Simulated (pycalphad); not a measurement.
Computed with pycalphad from the COST 507 light-alloy database (1999), at 1 atm. The data set is of 1999 and partly superseded. Diffusion is slow at the low end, where real alloys seldom reach equilibrium.

Molar enthalpy of Mg-1.59Cu-11.23Zn (at.%) in equilibrium (SER reference):

```tsv
T (°C)	H (kJ/mol)	phases
777	28.02	LIQUID
737	26.61	LIQUID
697	25.20	LIQUID
657	23.77	LIQUID
617	22.34	LIQUID
577	20.93	LIQUID
557	20.24	LIQUID
537	19.33	LIQUID + HCP_A3
497	16.06	LIQUID + HCP_A3
457	13.68	LIQUID + HCP_A3
417	11.61	HCP_A3 + LIQUID + LAVES_C15
377	7.98	HCP_A3 + LIQUID + LAVES_C36
357	6.57	HCP_A3 + MGZN + LAVES_C36
337	5.96	HCP_A3 + MGZN + LAVES_C36
297	4.77	HCP_A3 + MGZN + LAVES_C36
257	3.60	HCP_A3 + MGZN + LAVES_C36
217	2.46	HCP_A3 + MGZN + LAVES_C36
177	1.35	HCP_A3 + MGZN + LAVES_C36
137	0.26	HCP_A3 + MGZN + LAVES_C36
97	-0.80	HCP_A3 + MGZN + LAVES_C36
```

Cooling from 557 °C to 357 °C, across the freezing range, releases 13.7 kJ/mol, or 463 J/g. The slope is 35 J/(mol K) in the liquid and 30 J/(mol K) just below the solidus, where it includes any heat of precipitation. Liquidus 540 °C, solidus 368 °C. Changes were sought between steps of 20 K, so a narrower field can be missed.

Database names, with the compositions (at.%) that they take in these runs: LAVES_C15: Zn 44 Mg 34 Cu 23; LAVES_C36: Zn 51-54 Mg 33 Cu 12-16; MGZN: Mg 48 Zn 46 Cu 6. HCP_A3 is hcp.
